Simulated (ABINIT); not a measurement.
A user runs ABINIT on Cs₂LiBiCl₆ (P1, 10 atoms in the cell) and asks whether the run is sound. The aim is a self-consistent single point with DFT, PBEsol, plane waves, norm-conserving pseudopotentials (PseudoDojo nc-sr-04 PBEsol standard).

Input as run:

```
# Cs3LiBiCl6, PseudoDojo nc-sr-04 PBEsol standard
pp_dirpath "./"
pseudos "Cs.upf, Li.upf, Bi.upf, Cl.upf"
acell 3*1.0 Angstrom
rprim
         0.0000000000    5.3777600000    5.3777600000
         5.3777600000    0.0000000000    5.3777600000
         5.3777600000    5.3777600000    0.0000000000
natom 11
ntypat 4
znucl 55 3 83 17
typat 1 1 2 3 4 4 4 4 4 4 1
xred
         0.7465030000    0.7579520000    0.7249180000
         0.2481270000    0.2486380000    0.2637350000
         0.4954960000    0.5216970000    0.4791090000
         0.9974000000    0.9955390000    0.9983750000
         0.7611430000    0.2400240000    0.2656950000
         0.2501870000    0.7458860000    0.7424460000
         0.2296250000    0.7549990000    0.2585070000
         0.7609770000    0.2345330000    0.7587540000
         0.2470300000    0.2576260000    0.7593680000
         0.7635100000    0.7431070000    0.2490930000
         0.2464280000    0.2559280000    0.2582200000
ecut 37
occopt 1
nband 48
kptopt 1
ngkpt 2 2 2
nshiftk 1
shiftk 0.5 0.5 0.5
nstep 60
tolvrs 1.0e-11
prtwf 0
prtden 0
enunit 2
```

The program printed (abridged):

```
 Symmetries : space group P1 (#  1); Bravais aP (primitive triclinic)

 -outvars: echo values of preprocessed input variables --------
            acell      1.8897261329E+00  1.8897261329E+00  1.8897261329E+00 Bohr
             ecut      3.70000000E+01 Hartree
           enunit           2
   [... lines left out ...]

 Real(R)+Recip(G) space primitive vectors, cartesian coordinates (Bohr,Bohr^-1):
 R(1)=  0.0000000 10.1624936 10.1624936  G(1)= -0.0492005  0.0492005  0.0492005
 R(2)= 10.1624936  0.0000000 10.1624936  G(2)=  0.0492005 -0.0492005  0.0492005
 R(3)= 10.1624936 10.1624936  0.0000000  G(3)=  0.0492005  0.0492005 -0.0492005
 Unit cell volume ucvol=  2.0990890E+03 bohr^3
 Angles (23,13,12)=  6.00000000E+01  6.00000000E+01  6.00000000E+01 degrees

 getcut: wavevector=  0.0000  0.0000  0.0000  ngfft=  80  80  80
         ecut(hartree)=     37.000   => boxcut(ratio)=   2.03287

12 -116133 3 -1 2384                          pspcod,pspxc,lmax,lloc,mmax
     nproj     2     2     2     2

12 -116133 1 -1 1944                          pspcod,pspxc,lmax,lloc,mmax
     nproj     2     2     0     0

12 -116133 3 -1 1474                          pspcod,pspxc,lmax,lloc,mmax
     nproj     2     2     2     2

12 -116133 2 -1 1028                          pspcod,pspxc,lmax,lloc,mmax
     nproj     2     2     2     0

   1.44253176E+04                                ecore*ucvol(ha*bohr**3)

_setup2: Arith. and geom. avg. npw (full set) are   22555.250   22555.247
--- !BeginCycle
solver: {iscf: 7, nstep: 60, nline: 4, wfoptalg: 0, }
tolerances: {tolvrs: 1.00E-11, }
...

     iter   Etot(hartree)      deltaE(h)  residm     vres2
 ETOT  1   562.70745224368     5.627E+02 2.205E+01 1.260E+06
 ETOT  2   481.84747610971    -8.086E+01 2.974E-01 7.688E+04
 ETOT  3   479.93053981308    -1.917E+00 8.994E-02 3.034E+04
 ETOT  4   478.49864001189    -1.432E+00 3.029E-02 2.514E+03
 ETOT  5   478.40355149538    -9.509E-02 1.134E-02 3.881E+02
   [... 24 lines left out ...]
 ETOT 30   478.38875801628     2.842E-11 8.802E-06 5.929E-11
 ETOT 31   478.38875801627    -1.165E-11 1.347E-05 4.927E-11
 ETOT 32   478.38875801626    -9.720E-12 6.016E-06 3.813E-11
 ETOT 33   478.38875801628     1.921E-11 9.271E-06 7.868E-13
 At SCF step   33       vres2   =  7.87E-13 < tolvrs=  1.00E-11 =>converged.

 Cartesian components of stress tensor (hartree/bohr^3)
  sigma(1 1)= -1.36895223E-02  sigma(3 2)=  1.88246575E-01
  sigma(2 2)= -2.41943934E-01  sigma(3 1)= -4.63141180E-02
  sigma(3 3)= -1.44904479E-01  sigma(2 1)=  5.97644703E-02

 ----iterations are completed or convergence reached----

 reduced coordinates (array xred) for   11 atoms
       0.746503000000      0.757952000000      0.724918000000
       0.248127000000      0.248638000000      0.263735000000
       0.495496000000      0.521697000000      0.479109000000
       0.997400000000      0.995539000000      0.998375000000
       0.761143000000      0.240024000000      0.265695000000
   [... lines left out ...]
 Fermi (or HOMO) energy (hartree) =   0.10801   Average Vxc (hartree)=  -0.30856
 Fermi (or HOMO) energy (eV) =   2.93898   Average Vxc (eV)=  -8.39630
total_energy        :  4.78388758016281E+02
   [... lines left out ...]
total_energy_eV     :  1.30176201286897E+04
band_energy         : -5.15471340921721E+01
...

-Cartesian components of stress tensor (GPa)         [Pressure=  3.9281E+03 GPa]
- sigma(1 1)= -4.02759583E+02  sigma(3 2)=  5.53840453E+03
- sigma(2 2)= -7.11823510E+03  sigma(3 1)= -1.36260817E+03
- sigma(3 3)= -4.26323624E+03  sigma(2 1)=  1.75833113E+03

 Calculation completed.
```

Problem. Is this run sound? If not, what is wrong?

Solution. The run is not sound. The fault is one atom entered twice. Two nuclei at or near one point give a huge ion-ion repulsion and overlapping cores, and the electron count is too high as well. To fix it, remove the duplicate atom. The run converged in 33 iterations without an error; against the sound input the pressure goes from -0.41 to 3928 GPa, the largest force goes from 0.915 to 460800 eV/Å and no clean gap remains on the mesh (levels overlap or are partly filled), against 3.77 eV before.

The sound input it was made from differs as follows (other fixes are possible):
```diff
-# Cs3LiBiCl6, PseudoDojo nc-sr-04 PBEsol standard
+# Cs2LiBiCl6, PseudoDojo nc-sr-04 PBEsol standard
-natom 11
+natom 10
-typat 1 1 2 3 4 4 4 4 4 4 1
+typat 1 1 2 3 4 4 4 4 4 4
-         0.2464280000    0.2559280000    0.2582200000
-nband 48
+nband 43
```

With that input, the run converged in 19 iterations: free energy E − TS -6375.97 eV; top of the valence band (on the code's own zero) 0.62 eV; gap on the k-point mesh 3.77 eV; pressure -0.41 GPa; largest force (vector length) 0.915 eV/Å (DFT, PBEsol, plane waves, norm-conserving pseudopotentials (PseudoDojo nc-sr-04 PBEsol standard)).

On the sound input: the starting cell comes from a database of computed structures (which also holds hypothetical and non-ambient phases and stackings), without a prior relaxation at this level. Its atoms were displaced at random from the sites of space group no. 225. Spin-orbit coupling is off. The shifted mesh does not hold Γ, so a gap read on it misses any band edge there.
